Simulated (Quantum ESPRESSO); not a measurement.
## Short convergence ladders for Pd (Fm-3m, 1 atom in the cell)

```yaml
crystal:
  lattice:
    - [0.00000, 1.95084, 1.95084]
    - [1.95084, 0.00000, 1.95084]
    - [1.95084, 1.95084, 0.00000]
  atoms:
    - { symbol: Pd, position: [0.00000, 0.00000, 0.00000] }
```

Base method: PBE, PSlibrary PAW (PBE, semicore) pseudopotentials (plane waves; Quantum ESPRESSO 7.5).

Base settings: ecutwfc = 65 Ry; ecutrho = 585 Ry; occupations = smearing; smearing = fd; degauss = 0.0073499 Ry; potentials = {Pd: Pd.pbe-spn-kjpaw_psl.1.0.0.UPF}; K_POINTS = automatic 14 14 14 0 0 0; conv_thr = 1e-10 Ry; mixing_beta = 0.4.

The count of work is k-points × plane waves × bands × iterations; it is no time. Core times come from one kind of shared machine, to one figure; runs under 30 s give none.

**The k-point mesh at a smearing width of 0.02 eV**

In this ladder: degauss = 0.00147 Ry.

```tsv
K_POINTS	free energy less the last step's (meV/atom)	pressure (GPa)	count of work / last	core time / last (rough)
automatic 5 5 5 0 0 0	155.76	6.05	0.013	–
automatic 7 7 7 0 0 0	-6.69	4.40	0.032	–
automatic 11 11 11 0 0 0	12.45	4.05	0.090	0.2
automatic 16 16 16 0 0 0	-1.69	3.76	0.23	0.4
automatic 28 28 28 0 0 0	0.00	3.66	1.0	1
```

Coarsest K_POINTS that holds the free energy within 5 meV/atom of the last step, with all finer ones: automatic 16 16 16 0 0 0, at 0.23 of the last step's count of work and about 0.4 of the last step's time; the step before is off by 12 meV/atom.

Coarsest K_POINTS that holds the pressure within 0.5 GPa of the last step, with all finer ones: automatic 11 11 11 0 0 0, at 0.090 of the last step's count of work and about 0.2 of the last step's time; the step before is off by 0.73 GPa.

**The width of Fermi-Dirac smearing**

In this ladder: K_POINTS = automatic 23 23 23 0 0 0.

Narrow widths need finer meshes than wide ones, so the last steps can hold mesh noise.

| degauss | free energy less the last step's (meV/atom) | energy extrapolated to zero width less the last step's (meV/atom) | core time / last (rough) |
|---|---|---|---|
| 0.073499 Ry | -1539.07 | -249.69 | 0.8 |
| 0.036749 Ry | -468.32 | -94.74 | 0.7 |
| 0.02205 Ry | -187.19 | -41.11 | 1 |
| 0.0073499 Ry | 0.00 | 0.00 | 1 |

Widest degauss that holds the energy extrapolated to zero width within 2 meV/atom: not settled: the last two steps still differ by 41 meV/atom, over half the tolerance, so the ladder does not show it.

Widest degauss that holds the free energy within 5 meV/atom: not settled: the last two steps still differ by 190 meV/atom, over half the tolerance, so the ladder does not show it.

The extrapolation to zero width removes most of the smearing's effect on the energy.

**The SCF threshold**

The mesh stays at the base's, so the ladder's end is converged at best in this setting alone.

| conv_thr | free energy less the last step's (meV/atom) | count of work / last |
|---|---|---|
| 0.0073 Ry | 4.67 | 0.14 |
| 7.3e-05 Ry | 0.03 | 0.29 |
| 7.3e-07 Ry | 0.00 | 0.36 |
| 7.3e-09 Ry | 0.00 | 0.57 |
| 1e-10 Ry | 0.00 | 0.79 |
| 7.3e-14 Ry | 0.00 | 1.0 |

Coarsest conv_thr that holds the free energy within 0.5 meV/atom of the last step, with all finer ones: 7.3e-05 Ry, at 0.29 of the last step's count of work; the step before is off by 4.7 meV/atom.

On the base run: the starting cell has typed, rounded lattice constants, without a prior relaxation at this level. Its lattice was rescaled by up to half a per cent. Spin polarisation is off. In the base run, with a pressure of about 4 GPa the cell is away from its equilibrium volume at this level.
